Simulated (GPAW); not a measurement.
# Convergence study of the plane-wave cutoff for CsI (P4mm, 2 atoms in the cell)

```
CsI
1.0
    4.55629     0.00000     0.00000
    0.00000     4.55629     0.00000
    0.00000     0.00000     4.55629
Cs I
1 1
Cartesian
  0.00000   0.00000   0.05000
  2.27814   2.27814   2.27814
```

Method: PBEsol, GPAW PAW datasets PBEsol (made by gpaw-setup) (plane waves; GPAW 25.7.0).

Base settings: mode = pw; ecut = 550 eV; xc = PBEsol; kpts = 2 2 2; mesh shift (steps) = 0 0 0; occupations.name = fermi-dirac; occupations.width = 0.01 eV; nbands = -8; convergence.bands = -6; symmetry.symmorphic = false.

The second cell is the first with its lattice scaled by 0.98.

The mesh stays at the base's, so the ladder's end is converged at best in this setting alone.

Only quantities that move along the ladder and can be compared are tabulated; the gap is left out on so coarse a mesh.

The count of work is k-points × plane waves × bands × iterations; it is no time. 

The starting cell has typed, rounded lattice constants, without a prior relaxation at this level. Its lattice was rescaled by up to half a per cent. One atom was moved a little off its site on purpose.

```csv
ecut,free energy less the last step's (meV/atom),energy of the compressed cell less the first (meV/atom),pressure (GPa),count of work / last
190 eV,33.60,19.57,0.37,0.056
220 eV,17.67,19.08,0.43,0.071
250 eV,9.11,19.67,0.56,0.084
275 eV,6.89,19.43,0.60,0.095
300 eV,5.67,19.26,0.62,0.11
330 eV,4.46,19.37,0.62,0.13
385 eV,3.16,19.34,0.62,0.16
440 eV,2.29,19.28,0.63,0.19
495 eV,1.79,19.27,0.64,0.23
550 eV,1.64,19.29,0.64,0.27
605 eV,1.52,19.31,0.64,0.31
660 eV,1.26,19.29,0.63,0.36
740 eV,0.84,19.27,0.63,0.46
825 eV,0.44,19.26,0.63,0.53
960 eV,0.12,19.26,0.64,0.62
1100 eV,0.01,19.28,0.64,0.76
1320 eV,0.00,19.28,0.64,1.0
```

Coarsest ecut that holds the pressure within 0.05 GPa of the last step, with all finer ones: 275 eV, at 0.095 of the last step's count of work; the step before is off by 0.08 GPa.

Coarsest ecut that holds the free energy within 1 meV/atom of the last step, with all finer ones: 740 eV; the step before is off by 1.3 meV/atom.

The energy difference between the two cells stays within 1 meV/atom of the last step's from 190 eV on, the total only from 740 eV on: much of the error is common to both cells and cancels.
